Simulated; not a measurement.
All values below come from an electronic-structure code with PBE-D3(BJ)/def2-SVP. No frequencies were computed at this level.

Input for the program:
```yaml
crystal:
  periodic: [false, false, false]
  atoms:
    - { symbol: W, position_ang: [0.092634, 0.065905, -0.05168] }
    - { symbol: Cl, position_ang: [2.32019, -0.195125, -0.531242] }
    - { symbol: Cl, position_ang: [0.331206, 2.139751, -1.002581] }
    - { symbol: C, position_ang: [-0.306279, 1.105042, 1.844539] }
    - { symbol: H, position_ang: [0.709225, 1.354077, 2.213288] }
    - { symbol: H, position_ang: [-0.818062, 0.603841, 2.67248] }
    - { symbol: H, position_ang: [-0.818086, 2.06591, 1.715895] }
    - { symbol: C, position_ang: [0.318372, -1.620054, 1.38607] }
    - { symbol: H, position_ang: [-0.646878, -1.978779, 1.778769] }
    - { symbol: H, position_ang: [0.919438, -1.382053, 2.276247] }
    - { symbol: H, position_ang: [0.801609, -2.505558, 0.954813] }
    - { symbol: C, position_ang: [-0.291571, -1.550903, -1.49142] }
    - { symbol: H, position_ang: [0.510655, -2.296965, -1.532422] }
    - { symbol: H, position_ang: [-0.266902, -1.031058, -2.470301] }
    - { symbol: H, position_ang: [-1.226472, -2.120336, -1.471126] }
    - { symbol: C, position_ang: [-2.101488, 0.306399, -0.34874] }
    - { symbol: H, position_ang: [-2.49554, 1.25831, 0.02834] }
    - { symbol: H, position_ang: [-2.689809, -0.473461, 0.161342] }
    - { symbol: H, position_ang: [-2.425729, 0.268863, -1.399299] }
basis:
  gaussian: { orbitals: def2-svp }
hamiltonian:
  xc: pbe
  dispersion: d3bj
relax:
  max_steps: 150
```

Output:

```
Functional definition: PBE
2025 factors; their error is unknown
mean field evaluation 1: about -31156.6883 eV, gradient 1.1e2 eV
mean field evaluation 2: about -30881.9062 eV, gradient 2.8e2 eV
mean field evaluation 4: about -31176.8627 eV, gradient 7.1e1 eV
mean field evaluation 8: about -31188.9991 eV, gradient 1.2e0 eV
mean field evaluation 16: about -31188.8974 eV, gradient 1.1e-2 eV
mean field -31188.89738096 eV, -1146.1708381565 hartree, gradient 5.4e-5 eV, S^2 0.000000; 0 other end points of the search recorded, 0 dependent functions left out
reference -31188.89745093 eV, -1146.1708407276 hartree; 42, 42 occupied and 142, 142 virtual orbitals, 2025 factors
relax step   1: F+E_penalty+E_count = -31189.53170606 eV  Δ(F+E_penalty+E_count) = +0.000e0 eV  max|allowed force component| = 1.136e0 eV/Å  Δτ_max = 0.0000 Å  (35 SCF iters, accepted)
these checks for a lower state are left out or cut short: starts, cluster_reference, orbital_swaps, neighbouring_geometries, increment
2025 factors; their error is unknown
mean field -31189.37248724 eV, -1146.1882979899 hartree, gradient 7.3e-6 eV, S^2 0.000000; 0 other end points of the search recorded, 0 dependent functions left out
reference -31189.37256008 eV, -1146.1883006670 hartree; 42, 42 occupied and 142, 142 virtual orbitals, 2025 factors
relax step   2: F+E_penalty+E_count = -31190.02083630 eV  Δ(F+E_penalty+E_count) = -4.891e-1 eV  max|allowed force component| = 4.463e-1 eV/Å  Δτ_max = 0.1948 Å  (37 SCF iters, accepted)
these checks for a lower state are left out or cut short: starts, cluster_reference, orbital_swaps, neighbouring_geometries, increment
2025 factors; their error is unknown
mean field evaluation 32: about -31189.3416 eV, gradient 3.4e1 eV
mean field -31189.45691018 eV, -1146.1914004757 hartree, gradient 1.3e-5 eV, S^2 0.000000; 0 other end points of the search recorded, 0 dependent functions left out
reference -31189.45698416 eV, -1146.1914031947 hartree; 42, 42 occupied and 142, 142 virtual orbitals, 2025 factors
relax step   3: F+E_penalty+E_count = -31190.10998503 eV  Δ(F+E_penalty+E_count) = -8.915e-2 eV  max|allowed force component| = 3.364e-1 eV/Å  Δτ_max = 0.1887 Å  (39 SCF iters, accepted)
these checks for a lower state are left out or cut short: starts, cluster_reference, orbital_swaps, neighbouring_geometries, increment
2025 factors; their error is unknown
mean field -31189.53534801 eV, -1146.1942830131 hartree, gradient 1.7e-5 eV, S^2 0.000000; 0 other end points of the search recorded, 0 dependent functions left out
reference -31189.53542077 eV, -1146.1942856867 hartree; 42, 42 occupied and 142, 142 virtual orbitals, 2025 factors
relax step   4: F+E_penalty+E_count = -31190.18182963 eV  Δ(F+E_penalty+E_count) = -7.184e-2 eV  max|allowed force component| = 3.091e-1 eV/Å  Δτ_max = 0.1999 Å  (38 SCF iters, accepted)
these checks for a lower state are left out or cut short: starts, cluster_reference, orbital_swaps, neighbouring_geometries, increment
2025 factors; their error is unknown
mean field -31189.56338813 eV, -1146.1953134684 hartree, gradient 1.4e-5 eV, S^2 0.000000; 0 other end points of the search recorded, 0 dependent functions left out
reference -31189.56346001 eV, -1146.1953161101 hartree; 42, 42 occupied and 142, 142 virtual orbitals, 2025 factors
relax step   5: F+E_penalty+E_count = -31190.21117638 eV  Δ(F+E_penalty+E_count) = -2.935e-2 eV  max|allowed force component| = 3.671e-1 eV/Å  Δτ_max = 0.1538 Å  (39 SCF iters, accepted)
these checks for a lower state are left out or cut short: starts, cluster_reference, orbital_swaps, neighbouring_geometries, increment
2025 factors; their error is unknown
mean field -31189.58731370 eV, -1146.1961927169 hartree, gradient 1.6e-5 eV, S^2 0.000000; 0 other end points of the search recorded, 0 dependent functions left out
reference -31189.58738536 eV, -1146.1961953503 hartree; 42, 42 occupied and 142, 142 virtual orbitals, 2025 factors
relax step   6: F+E_penalty+E_count = -31190.23588150 eV  Δ(F+E_penalty+E_count) = -2.471e-2 eV  max|allowed force component| = 1.643e-1 eV/Å  Δτ_max = 0.0529 Å  (33 SCF iters, accepted)
these checks for a lower state are left out or cut short: starts, cluster_reference, orbital_swaps, neighbouring_geometries, increment
2025 factors; their error is unknown
mean field evaluation 64: about -31189.6825 eV, gradient 1.1e-1 eV
mean field -31189.58717826 eV, -1146.1961877396 hartree, gradient 1.4e-5 eV, S^2 0.000000; 0 other end points of the search recorded, 0 dependent functions left out
reference -31189.58724970 eV, -1146.1961903651 hartree; 42, 42 occupied and 142, 142 virtual orbitals, 2025 factors
relax step   7: F+E_penalty+E_count = -31190.23724047 eV  Δ(F+E_penalty+E_count) = -1.359e-3 eV  max|allowed force component| = 5.734e-2 eV/Å  Δτ_max = 0.1235 Å  (32 SCF iters, accepted)
these checks for a lower state are left out or cut short: starts, cluster_reference, orbital_swaps, neighbouring_geometries, increment
2025 factors; their error is unknown
mean field -31189.59504565 eV, -1146.1964768607 hartree, gradient 2.1e-5 eV, S^2 0.000000; 0 other end points of the search recorded, 0 dependent functions left out
reference -31189.59511685 eV, -1146.1964794774 hartree; 42, 42 occupied and 142, 142 virtual orbitals, 2025 factors
relax step   8: F+E_penalty+E_count = -31190.24487104 eV  Δ(F+E_penalty+E_count) = -7.631e-3 eV  max|allowed force component| = 2.225e-2 eV/Å  Δτ_max = 0.0605 Å  (34 SCF iters, accepted)
these checks for a lower state are left out or cut short: starts, cluster_reference, orbital_swaps, neighbouring_geometries, increment
2025 factors; their error is unknown
mean field -31189.59593116 eV, -1146.1965094028 hartree, gradient 1.3e-5 eV, S^2 0.000000; 0 other end points of the search recorded, 0 dependent functions left out
reference -31189.59600210 eV, -1146.1965120096 hartree; 42, 42 occupied and 142, 142 virtual orbitals, 2025 factors
relax step   9: F+E_penalty+E_count = -31190.24564151 eV  Δ(F+E_penalty+E_count) = -7.705e-4 eV  max|allowed force component| = 3.116e-2 eV/Å  Δτ_max = 0.0293 Å  (33 SCF iters, accepted)
these checks for a lower state are left out or cut short: starts, cluster_reference, orbital_swaps, neighbouring_geometries, increment
2025 factors; their error is unknown
mean field -31189.59661697 eV, -1146.1965346059 hartree, gradient 1.3e-5 eV, S^2 0.000000; 0 other end points of the search recorded, 0 dependent functions left out
reference -31189.59668787 eV, -1146.1965372111 hartree; 42, 42 occupied and 142, 142 virtual orbitals, 2025 factors
relax step  10: F+E_penalty+E_count = -31190.24617967 eV  Δ(F+E_penalty+E_count) = -5.382e-4 eV  max|allowed force component| = 9.952e-3 eV/Å  Δτ_max = 0.0205 Å  (34 SCF iters, accepted)
these checks for a lower state are left out or cut short: starts, cluster_reference, orbital_swaps, neighbouring_geometries, increment
2025 factors; their error is unknown
mean field evaluation 96: about -31189.5969 eV, gradient 1.3e-5 eV
mean field -31189.59686997 eV, -1146.1965439033 hartree, gradient 1.3e-5 eV, S^2 0.000000; 0 other end points of the search recorded, 0 dependent functions left out
reference -31189.59694079 eV, -1146.1965465060 hartree; 42, 42 occupied and 142, 142 virtual orbitals, 2025 factors
relax step  11: F+E_penalty+E_count = -31190.24634746 eV  Δ(F+E_penalty+E_count) = -1.678e-4 eV  max|allowed force component| = 1.322e-2 eV/Å  Δτ_max = 0.0201 Å  (33 SCF iters, accepted)
these checks for a lower state are left out or cut short: starts, cluster_reference, orbital_swaps, neighbouring_geometries, increment
2025 factors; their error is unknown
mean field -31189.59703481 eV, -1146.1965499612 hartree, gradient 1.3e-5 eV, S^2 0.000000; 0 other end points of the search recorded, 0 dependent functions left out
reference -31189.59710560 eV, -1146.1965525624 hartree; 42, 42 occupied and 142, 142 virtual orbitals, 2025 factors
relax step  12: F+E_penalty+E_count = -31190.24643368 eV  Δ(F+E_penalty+E_count) = -8.622e-5 eV  max|allowed force component| = 1.239e-2 eV/Å  Δτ_max = 0.0190 Å  (34 SCF iters, accepted)
these checks for a lower state are left out or cut short: starts, cluster_reference, orbital_swaps, neighbouring_geometries, increment
2025 factors; their error is unknown
mean field -31189.59706516 eV, -1146.1965510766 hartree, gradient 1.3e-5 eV, S^2 0.000000; 0 other end points of the search recorded, 0 dependent functions left out
reference -31189.59713592 eV, -1146.1965536768 hartree; 42, 42 occupied and 142, 142 virtual orbitals, 2025 factors
relax step  13: F+E_penalty+E_count = -31190.24643523 eV  Δ(F+E_penalty+E_count) = -1.552e-6 eV  max|allowed force component| = 1.075e-2 eV/Å  Δτ_max = 0.0129 Å  (34 SCF iters, accepted)
these checks for a lower state are left out or cut short: starts, cluster_reference, orbital_swaps, neighbouring_geometries, increment
2025 factors; their error is unknown
mean field -31189.59710116 eV, -1146.1965523995 hartree, gradient 2.7e-5 eV, S^2 0.000000; 0 other end points of the search recorded, 0 dependent functions left out
reference -31189.59717193 eV, -1146.1965550003 hartree; 42, 42 occupied and 142, 142 virtual orbitals, 2025 factors
relax step  14: F+E_penalty+E_count = -31190.24646111 eV  Δ(F+E_penalty+E_count) = -2.588e-5 eV  max|allowed force component| = 3.970e-3 eV/Å  Δτ_max = 0.0022 Å  (24 SCF iters, accepted)
2025 factors; their error is unknown
mean field evaluation 128: about -31189.6871 eV, gradient 2.0e-1 eV
mean field -31189.59710116 eV, -1146.1965523995 hartree, gradient 2.6e-5 eV, S^2 0.000000; 1 other end points of the search recorded, 0 dependent functions left out
reference -31189.59717193 eV, -1146.1965550003 hartree; 42, 42 occupied and 142, 142 virtual orbitals, 2025 factors
Total energy: -31190.24653188 eV, -1146.2204185382 hartree
Atom 0 at     0.101176     0.071852    -0.056721 Å, force     0.001795     0.000847    -0.000962 eV/Å
Atom 1 at     2.195183    -0.341162    -1.059393 Å, force    -0.001034    -0.000735     0.000872 eV/Å
Atom 2 at     0.535540     2.342342    -0.522337 Å, force    -0.001109    -0.000528     0.000322 eV/Å
Atom 3 at    -0.581440     0.824424     1.853350 Å, force     0.000937    -0.001302     0.003622 eV/Å
Atom 4 at     0.331719     1.073572     2.435286 Å, force    -0.003278    -0.000986    -0.002247 eV/Å
Atom 5 at    -1.169741     0.074749     2.418282 Å, force     0.001849     0.003131    -0.002070 eV/Å
Atom 6 at    -1.173842     1.750175     1.735744 Å, force     0.000344    -0.001252     0.000108 eV/Å
Atom 7 at     0.675498    -1.469108     1.345307 Å, force    -0.000880    -0.000029     0.003454 eV/Å
Atom 8 at    -0.246460    -1.901138     1.789161 Å, force     0.002847     0.001588    -0.001579 eV/Å
Atom 9 at     1.291719    -1.039967     2.160735 Å, force    -0.001483    -0.001220    -0.001642 eV/Å
Atom 10 at     1.252287    -2.272805     0.852737 Å, force     0.000072    -0.000547    -0.000399 eV/Å
Atom 11 at    -0.536289    -1.650563    -1.200246 Å, force    -0.003238    -0.000202    -0.002377 eV/Å
Atom 12 at     0.222321    -2.454214    -1.179185 Å, force    -0.000982     0.000774     0.000363 eV/Å
Atom 13 at    -0.641375    -1.306036    -2.251365 Å, force     0.000391    -0.001185     0.003970 eV/Å
Atom 14 at    -1.511338    -2.049368    -0.857469 Å, force     0.003881     0.001024    -0.001232 eV/Å
Atom 15 at    -1.935080     0.538695    -0.609701 Å, force    -0.002276    -0.002175    -0.001529 eV/Å
Atom 16 at    -2.221634     1.555631    -0.285712 Å, force    -0.000201     0.000463     0.000390 eV/Å
Atom 17 at    -2.608277    -0.201230    -0.127021 Å, force     0.002388     0.002225    -0.001496 eV/Å
Atom 18 at    -2.063454     0.467958    -1.708482 Å, force    -0.000024     0.000110     0.002430 eV/Å
Dipole moment:    -0.452003    -0.332017     0.262487 e Å
```

Cost: around 2.6 core-minutes (rough).
